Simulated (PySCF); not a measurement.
PySCF input file for C2H3BF2O, SMILES FB1OC[C@H]1F, TDA-CAM-B3LYP/def2-SVPD. Coordinates come from a B3LYP-D3(BJ)/def2-SVP optimisation. The structure was generated by enumeration; whether it is a known compound was not checked.

```python
import numpy as np
from pyscf import gto, scf, dft, tdscf

mol = gto.M(
    atom='''
    F     2.00031734   -0.26767446    0.35679747
    B     0.72735568   -0.31644515    0.03272104
    O    -0.06592892   -1.41990348    0.05545233
    C    -1.23731595   -0.61549703   -0.31433350
    C    -0.41593459    0.68212235   -0.47372325
    F    -0.79618912    1.72188802    0.34763450
    H    -1.71040717   -1.02275147   -1.22054419
    H    -1.95826192   -0.56783130    0.51523139
    H    -0.35832863    1.04436243   -1.51345841
    ''',
    basis='def2-SVPD',
    charge=0,
    spin=0,
    max_memory=1600,
    verbose=4,
)
mf = dft.RKS(mol, xc='cam-b3lyp').density_fit(auxbasis='def2-universal-jkfit')
mf.grids.level = 3
mf.conv_tol = 1e-9
mf.max_cycle = 100
mf.kernel()
mf.grids = dft.Grids(mol).set(level=1).build(with_non0tab=True)  # coarser grid for the response kernel
td = tdscf.TDA(mf)
td.singlet = True
td.nstates = 10
td.conv_tol = 1e-4
td.positive_eig_threshold = 1e-6
td.kernel(x0=td.get_init_guess(mf, 15))
td.analyze()
tt = tdscf.TDA(mf)
tt.singlet = False
tt.nstates = 4
tt.conv_tol = 1e-4
tt.positive_eig_threshold = 1e-6
tt.kernel(x0=tt.get_init_guess(mf, 9))
tt.analyze(verbose=3)
```

It prints:

```
PySCF version 2.14.0

[INPUT] verbose = 4
[INPUT] num. atoms = 9
[INPUT] num. electrons = 46
[INPUT] charge = 0
[INPUT] spin (= nelec alpha-beta = 2S) = 0
[INPUT] symmetry False subgroup None
[INPUT] Mole.unit = angstrom
[INPUT] Symbol           X                Y                Z      unit          X                Y                Z       unit  Magmom
[INPUT]  1 F      2.000317340000  -0.267674460000   0.356797470000 AA    3.780051934818  -0.505831419941   0.674249500238 Bohr   0.0
[INPUT]  2 B      0.727355680000  -0.316445150000   0.032721040000 AA    1.374503030347  -0.597994666947   0.061833804111 Bohr   0.0
[INPUT]  3 O     -0.065928920000  -1.419903480000   0.055452330000 AA   -0.124587602488  -2.683228700517   0.104789716669 Bohr   0.0
[INPUT]  4 C     -1.237315950000  -0.615497030000  -0.314333500000 AA   -2.338188275056  -1.163120817183  -0.594004226776 Bohr   0.0
[INPUT]  5 C     -0.415934590000   0.682122350000  -0.473723250000 AA   -0.786002460833   1.289024424945  -0.895207201339 Bohr   0.0
[INPUT]  6 F     -0.796189120000   1.721888020000   0.347634500000 AA   -1.504579380158   3.253896774970   0.656933996450 Bohr   0.0
[INPUT]  7 H     -1.710407170000  -1.022751470000  -1.220544190000 AA   -3.232201112792  -1.932720171796  -2.306494242029 Bohr   0.0
[INPUT]  8 H     -1.958261920000  -0.567831300000   0.515231390000 AA   -3.700578708965  -1.073045641956   0.973646217879 Bohr   0.0
[INPUT]  9 H     -0.358328630000   1.044362430000  -1.513458410000 AA   -0.677142973291   1.973558967485  -2.860021895820 Bohr   0.0

nuclear repulsion = 225.092467494163
number of shells = 63
number of NR pGTOs = 219
number of NR cGTOs = 153
basis = def2-SVPD
ecp = {}


[settings echo left out]
init E= -378.279811308786
  HOMO = -0.33180022823856  LUMO = -0.0372616026493211  gap/eV = 8.01480
cycle= 1 E= -377.329145168809  delta_E= 0.951  |g|= 0.829  |ddm|= 4.03
  HOMO = -0.3245388014478  LUMO = 0.0165755700621482  gap/eV = 9.28219
cycle= 2 E= -377.228893788488  delta_E=  0.1  |g|= 1.16  |ddm|= 1.65
  HOMO = -0.385148478781435  LUMO = 0.0194635933952156  gap/eV = 11.01006
cycle= 3 E= -377.459143612898  delta_E= -0.23  |g|= 0.0594  |ddm|= 0.892
  HOMO = -0.384011409464232  LUMO = 0.0242551165352145  gap/eV = 11.10950
cycle= 4 E= -377.459489231562  delta_E= -0.000346  |g|= 0.0492  |ddm|= 0.0967
  HOMO = -0.384335786380704  LUMO = 0.0239630170987581  gap/eV = 11.11038
cycle= 5 E= -377.459891338941  delta_E= -0.000402  |g|= 0.00778  |ddm|= 0.0397
  HOMO = -0.384593769818881  LUMO = 0.0238278002358845  gap/eV = 11.11372
cycle= 6 E= -377.459903630533  delta_E= -1.23e-05  |g|= 0.00153  |ddm|= 0.01
  HOMO = -0.384504435067191  LUMO = 0.0238954123084705  gap/eV = 11.11313
cycle= 7 E= -377.459904101858  delta_E= -4.71e-07  |g|= 0.000818  |ddm|= 0.00263
  HOMO = -0.38451700340033  LUMO = 0.0238983507190085  gap/eV = 11.11355
cycle= 8 E= -377.459904226077  delta_E= -1.24e-07  |g|= 0.000188  |ddm|= 0.000959
  HOMO = -0.384525167862166  LUMO = 0.0238820589537942  gap/eV = 11.11333
cycle= 9 E= -377.459904234281  delta_E= -8.2e-09  |g|= 4.04e-05  |ddm|= 0.000311
  HOMO = -0.384529094031163  LUMO = 0.0238824599030369  gap/eV = 11.11344
cycle= 10 E= -377.459904234814  delta_E= -5.33e-10  |g|= 1.63e-05  |ddm|= 8.55e-05
  HOMO = -0.384524699753041  LUMO = 0.023885016259821  gap/eV = 11.11339
Extra cycle  E= -377.459904234842  delta_E= -2.88e-11  |g|= 1.46e-05  |ddm|= 3.98e-05
converged SCF energy = -377.459904234842
tot grids = 38736
Overwritten attributes  positive_eig_threshold  of <class 'pyscf.tdscf.rks.TDA'>


******** <class 'pyscf.tdscf.rks.TDA'> for <class 'pyscf.df.df_jk.DFRKS'> ********
nstates = 10 singlet
deg_eia_thresh = 1.000e-03
wfnsym = None
conv_tol = 0.0001
eigh lindep = 1e-12
eigh level_shift = 0
eigh max_cycle = 100


Excitation energies (eV)
[7.03165601 7.81661076 8.37064931 8.51097764 8.93699558 9.07435171
 9.15333088 9.25193402 9.61800004 9.65362237]

** Singlet excitation energies and oscillator strengths **
Excited State   1:      7.03166 eV    176.32 nm  f=0.0114
      23 -> 24       -0.65936
      23 -> 25        0.18285
Excited State   2:      7.81661 eV    158.62 nm  f=0.0012
      21 -> 24        0.41077
      21 -> 25       -0.12286
      22 -> 24       -0.52415
      22 -> 25        0.14018
Excited State   3:      8.37065 eV    148.12 nm  f=0.0284
      23 -> 24        0.19837
      23 -> 25        0.64285
      23 -> 27        0.12287
      23 -> 29       -0.10265
Excited State   4:      8.51098 eV    145.68 nm  f=0.0201
      21 -> 24        0.49780
      21 -> 25       -0.13262
      22 -> 24        0.38491
      22 -> 25       -0.11914
      23 -> 27       -0.13574
      23 -> 28        0.10604
Excited State   5:      8.93700 eV    138.73 nm  f=0.0079
      21 -> 25        0.35469
      21 -> 27       -0.11960
      22 -> 25        0.39279
      22 -> 27       -0.12262
      23 -> 27       -0.34326
Excited State   6:      9.07435 eV    136.63 nm  f=0.0232
      21 -> 24        0.17622
      21 -> 25        0.37108
      21 -> 26        0.10596
      23 -> 25       -0.10036
      23 -> 26        0.16606
      23 -> 27        0.45327
      23 -> 28       -0.14470
Excited State   7:      9.15333 eV    135.45 nm  f=0.0149
      21 -> 25        0.28709
      22 -> 24       -0.19692
      22 -> 25       -0.46957
      23 -> 26        0.19252
      23 -> 27       -0.16420
      23 -> 28        0.13576
      23 -> 29       -0.10077
Excited State   8:      9.25193 eV    134.01 nm  f=0.0404
      21 -> 25       -0.20544
      22 -> 25        0.12094
      23 -> 26        0.62484
Excited State   9:      9.61800 eV    128.91 nm  f=0.0121
      20 -> 24        0.21172
      21 -> 26       -0.10039
      21 -> 27       -0.34122
      21 -> 28        0.20582
      23 -> 27        0.15635
      23 -> 28        0.41618
Excited State  10:      9.65362 eV    128.43 nm  f=0.0083
      20 -> 24       -0.21634
      21 -> 27        0.19179
      22 -> 27       -0.43987
      22 -> 28        0.12791
      23 -> 27        0.18585
      23 -> 28        0.32312

** Transition electric dipole moments (AU) **
state          X           Y           Z        Dip. S.      Osc.
  1         0.0151     -0.0552     -0.2514      0.0664      0.0114
  2        -0.0607      0.0460     -0.0213      0.0063      0.0012
  3         0.1855     -0.3028      0.1107      0.1384      0.0284
  4         0.2222      0.2128     -0.0388      0.0962      0.0201
  5        -0.1332     -0.1072      0.0824      0.0360      0.0079
  6        -0.0751      0.2559     -0.1818      0.1042      0.0232
  7        -0.1934     -0.1089     -0.1310      0.0664      0.0149
  8        -0.3343     -0.2565     -0.0248      0.1782      0.0404
  9        -0.1619     -0.0363      0.1537      0.0512      0.0121
 10         0.1738      0.0698     -0.0122      0.0352      0.0083

** Transition velocity dipole moments (imaginary part, AU) **
state          X           Y           Z        Dip. S.      Osc.
  1         0.0163      0.0065      0.0355      0.0016      0.0040
  2        -0.0228     -0.0144     -0.0040      0.0007      0.0017
  3         0.0579     -0.0858      0.0376      0.0121      0.0263
  4         0.0308     -0.0309     -0.0195      0.0023      0.0049
  5        -0.0253     -0.0204      0.0115      0.0012      0.0024
  6        -0.0459      0.0625     -0.0449      0.0080      0.0161
  7        -0.0313      0.0088     -0.0373      0.0024      0.0049
  8        -0.0936     -0.0750     -0.0133      0.0146      0.0286
  9        -0.0228      0.0066      0.0505      0.0031      0.0059
 10         0.0303     -0.0016      0.0329      0.0020      0.0038

** Transition magnetic dipole moments (imaginary part, AU) **
state          X           Y           Z
  1         0.3866     -0.1982      0.3339
  2         0.0963      0.0407     -0.2377
  3         0.1120      0.4523      0.1738
  4         0.0357     -0.2176     -0.8669
  5         0.3001      0.3153     -0.1223
  6         0.2917      0.5397      0.0573
  7        -0.1231     -0.1559     -0.2338
  8        -0.3873      0.0471      0.2006
  9         0.6156     -0.1953     -0.1433
 10        -0.5039      0.0623     -0.0070


******** <class 'pyscf.tdscf.rks.TDA'> for <class 'pyscf.df.df_jk.DFRKS'> ********
nstates = 4 triplet
deg_eia_thresh = 1.000e-03
wfnsym = None
conv_tol = 0.0001
eigh lindep = 1e-12
eigh level_shift = 0
eigh max_cycle = 100


Excitation energies (eV)
[6.19783822 7.06531828 7.44042953 8.13370456]

** Triplet excitation energies and oscillator strengths **
Excited State   1:      6.19784 eV    200.04 nm  f=0.0000
Excited State   2:      7.06532 eV    175.48 nm  f=0.0000
Excited State   3:      7.44043 eV    166.64 nm  f=0.0000
Excited State   4:      8.13370 eV    152.43 nm  f=0.0000
```

The calculation finished and met its thresholds.
